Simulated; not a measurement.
A thermochemical cycle in electronic energies (no zero-point or thermal terms), species as SMILES, kcal/mol. Structures are relaxed separately at B3LYP-D3(BJ)/def2-TZVP. Valence correlation only, unless marked. UHF or UKS for open shells. No spin-orbit coupling. No relativistic terms. CBS marks a two-point X^-3 extrapolation of the correlation energy; Hartree-Fock from the larger set. The bracket is a focal-point correction in the basis named. Anions need diffuse functions, of which def2-TZVPD holds fewer than the aug- sets.

| step | RI-MP2/CBS(aug-cc-pVTZ,aug-cc-pVQZ)+[CCSD(T)-MP2]/aug-cc-pVTZ | PBE-D3(BJ)/def2-TZVPD (unnamed code + dftd3) |
|---|---|---|
| electron affinity EA, positive where the anion is bound: F[C](F)F + e- → F[C-](F)F | 40.0 | 37.5 |
| deprotonation energy A: FC(F)F [fluoroform] -> F[C-](F)F + H+ | 388.2 | 382.9 |
| ionisation of the H atom at the same level, IE | 313.7 | 313.5 |

Find the bond energy D: FC(F)F → F[C](F)F + H atom.

Breaking the bond, ionising the H atom and attaching the electron to the radical add up to the deprotonation, A = D + IE - EA. At RI-MP2/CBS(aug-cc-pVTZ,aug-cc-pVQZ)+[CCSD(T)-MP2]/aug-cc-pVTZ: D = A - IE + EA = 388.2 - 313.7 + 40.0 = 114.5. At PBE-D3(BJ)/def2-TZVPD: D = A - IE + EA = 382.9 - 313.5 + 37.5 = 106.9. The functional differs from the first level by -7.6 in D, -2.5 in EA and -5.3 in A; for EA and A the gap mixes functional and basis.
